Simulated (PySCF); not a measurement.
Gas-phase reaction: 2 InI₃ + 2 H = 2 InH + 3 I₂

Energies from PySCF (xtb for GFN2), thermal terms from the rigid-rotor harmonic-oscillator model, ideal gas at 1 bar. † marks an energy on the PBE0/def2-TZVP geometry and frequencies; other levels use their own. MP2 freezes the core. Open shells (unrestricted): H (multiplicity 2); the rest are closed-shell singlets. GFN2 has no spin-polarisation term. B3LYP is the form with VWN-RPA correlation. I, In: scalar-relativistic def2 core potential, no spin-orbit coupling. InH: computed as isolated molecules; such fragments, hydroxides, amides, oligomers or adducts are transient or little studied in the gas. MP2 isn't extrapolated to the basis-set limit.

```tsv
level	ΔH°(298 K), kJ
B3LYP/def2-TZVP†	___
GFN2-xTB	185
HF/def2-TZVP†	518
MP2/def2-TZVPP†	501
PBE/def2-TZVP†	___
PBE0/def2-TZVP	405
r2SCAN/def2-TZVP†	428
LDA/def2-TZVP†	___
ωB97M-V/def2-TZVP†	___
ωB97X-V/def2-TZVP†	416
```

Problem. Complete the blanks.

Solution. 
- B3LYP/def2-TZVP†, ΔH°(298 K), kJ: 306
- PBE/def2-TZVP†, ΔH°(298 K), kJ: 351
- LDA/def2-TZVP†, ΔH°(298 K), kJ: 389
- ωB97M-V/def2-TZVP†, ΔH°(298 K), kJ: 395
